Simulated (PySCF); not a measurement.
Gas-phase reaction: 2 Au + H2 → 2 AuH

Energies from PySCF, thermal terms from the rigid-rotor harmonic-oscillator model, ideal gas at 1 bar. † marks an energy on the PBE0/def2-TZVP geometry and frequencies; other levels use their own. Open shells (unrestricted): Au (multiplicity 2); the rest are closed-shell singlets. Au: scalar-relativistic def2 core potential, no spin-orbit coupling. The harmonic model lacks anharmonicity and excited electronic states, which grow with temperature; levels with a mode under 35 cm⁻¹ are left out.

ΔH° and ΔS° at 298 K: PBE/def2-SVP -180 kJ, -69 J/K; PBE0/def2-SVP† -140 kJ, -69 J/K; r2SCAN/def2-TZVP† -174 kJ, -69 J/K; LDA/def2-TZVP† -253 kJ, -69 J/K.

**Question.** With the heat capacities included, give log10 K (1 bar) at 800, 1000, 1200, 1400, 1800 K from PBE/def2-SVP, PBE0/def2-SVP†, r2SCAN/def2-TZVP†, LDA/def2-TZVP†.

**Answer.** 
```csv
T (K),PBE/def2-SVP,PBE0/def2-SVP†,r2SCAN/def2-TZVP†,LDA/def2-TZVP†
800,7.9,5.3,7.6,12.7
1000,5.5,3.4,5.2,9.3
1200,3.9,2.1,3.6,7.0
1400,2.7,1.2,2.5,5.4
1800,1.1,0.0,1.0,3.2
```
